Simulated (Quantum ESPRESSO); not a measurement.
```
CELL_PARAMETERS angstrom
      0.00000     5.47602     5.47602
      5.47602     0.00000     5.47602
      5.47602     5.47602     0.00000
ATOMIC_POSITIONS crystal
  Rb 0.75000 0.75000 0.75000
  Rb 0.25000 0.25000 0.25000
  Na 0.50000 0.50000 0.50000
  Bi 0.00000 0.00000 0.00000
  Cl 0.75224 0.24776 0.24776
  Cl 0.24776 0.75224 0.75224
  Cl 0.24776 0.75224 0.24776
  Cl 0.75224 0.24776 0.75224
  Cl 0.24776 0.24776 0.75224
  Cl 0.75224 0.75224 0.24776
```
The geometry is a computed Materials Project entry, not a measured one. It is Rb2NaBiCl6 in Fm-3m; whether this form has been observed was not checked. Stability against distortions was not tested.

A lattice sum over point charges, one formal value an element (Rb +1, Na +1, Bi +3, Cl -1), with no Sternheimer factor, costs far less than a self-consistent run. Taken along the main axis of each site's self-consistent tensor, it gives:

```csv
site,"V along that axis, point charges (a.u.)"
"Cl (atoms 5, 6, 7, 8, 9, 10)",0.039
```

Q: How do the values of the PAW reconstruction of the field gradient on a scalar-relativistic PBE ground state (a modified build of Quantum ESPRESSO, JTH datasets) compare?

A: 
| site | Vzz, PAW (a.u.) | PAW over point charges |
|---|---|---|
| Cl | 0.955 | 24 |
  Cores are frozen. Against all-electron runs on small test molecules, this scheme's |Vzz| missed by −3 to −9 % on Cl.
